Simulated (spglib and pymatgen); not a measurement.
## Rb₂LiInF₆: one structure

A powder of Rb2LiInF6 is cubic.

Simulated powder pattern, Cu Kα, λ = 1.54184 Å (kinematic, ideal powder, no thermal factors, no anomalous dispersion; the 18 strongest lines at most, above 1 %, up to 2θ = 90°):

```tsv
2θ (°)	I/Imax (%)
17.93	45
29.48	100
34.72	25
36.32	17
42.18	48
46.18	10
52.30	40
55.74	8.5
61.18	29
64.31	8.1
69.36	18
72.31	2.7
73.28	4.4
77.11	9.2
79.95	4.3
84.63	21
87.42	5.0
```

What lattice and cell parameters give these lines?

With 1/d² = (h² + k² + l²)/a², the values of sin²θ stand in the ratios 3 : 8 : 11 : 12 : 16 : 19 : 24 : 27 : 32 : 35 : 40 : 43 : 44 : 48 : 51 : 56 : 59. Centring F, a = 8.569 Å, b = 8.569 Å, c = 8.569 Å, α = 90.00°, β = 90.00°, γ = 90.00°. Lines: 17.93° (111), 29.48° (220), 34.72° (311), 36.32° (222), 42.18° (400), 46.18° (331), 52.30° (422), 55.74° (511)+(333), 61.18° (440), 64.31° (531), 69.36° (620), 72.31° (533), 73.28° (622), 77.11° (444), 79.95° (551)+(711), 84.63° (642), 87.42° (731)+(553). The structure behind the pattern has space group Fm-3m (No. 225); the lines alone need not fix it.

Structure: Materials Project mp-1113733, relaxed with DFT. By spglib and pymatgen, symprec 0.01 Å.
